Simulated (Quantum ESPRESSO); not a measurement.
Field gradients of CsLiBr$_{2}$ from a PBE PAW density (pw.x of a modified build of Quantum ESPRESSO, JTH datasets) with the all-electron reconstruction of Petrilli and co-workers, 20 Ha, k-mesh 5×5×3 through Γ:

```
CsLiBr2
1.0
    5.12943     0.00000     0.00000
    0.00000     5.12943     0.00000
    0.00000     0.00000    10.12866
Cs Li Br
2 2 4
Direct
  0.00000   0.50000   0.30151
  0.50000   0.00000   0.69849
  0.50000   0.00000   0.08458
  0.00000   0.50000   0.91542
  0.00000   0.50000   0.66657
  0.50000   0.00000   0.33343
  0.00000   0.00000   0.00000
  0.50000   0.50000   0.00000
```
The cell was made here from a computed Materials Project entry: strained by +2 % along the unique axis and by -1 % across it, atoms relaxed (PBE without dispersion, pw.x of Quantum ESPRESSO, symmetry kept). The parent is CsLiBr2 in P4/nmm; whether this form has been observed was not checked. Stability against distortions was not tested. The layers lie 3.4 Å apart; this gap hangs on dispersion, and neither it nor the stacking was checked against the measured crystal.

Vzz is the sum of three terms, each taken along its main axis: the smooth valence density, the ions (nucleus and frozen core) with the augmentation charges of all other spheres, and the all-electron minus smooth density in the atom's own sphere. The split hangs on the datasets.  Cores are frozen. Against all-electron runs on small test molecules, this scheme's |Vzz| missed by −5 % on Br. Cs had no test against all-electron runs. Spin–orbit coupling is left out, a limit on Cs.

```json
[
 {"site": "Cs (atoms 1, 2)", "smooth valence density": "-0.002", "ions and other spheres": "0.003", "own sphere": "[?]", "Vzz (a.u.)": "[?]"},
 {"site": "Br1 (atoms 5, 6)", "smooth valence density": "-0.015", "ions and other spheres": "0.027", "own sphere": "[?]", "Vzz (a.u.)": "[?]"},
 {"site": "Br2 (atoms 7, 8)", "smooth valence density": "0.062", "ions and other spheres": "-0.067", "own sphere": "[?]", "Vzz (a.u.)": "[?]"}
]
```

Task: What belongs in the gaps?

Result: 
- Cs (atoms 1, 2), own sphere: 0.350
- Cs (atoms 1, 2), Vzz (a.u.): 0.351
- Br1 (atoms 5, 6), own sphere: 0.467
- Br1 (atoms 5, 6), Vzz (a.u.): 0.479
- Br2 (atoms 7, 8), own sphere: -0.140
- Br2 (atoms 7, 8), Vzz (a.u.): -0.144
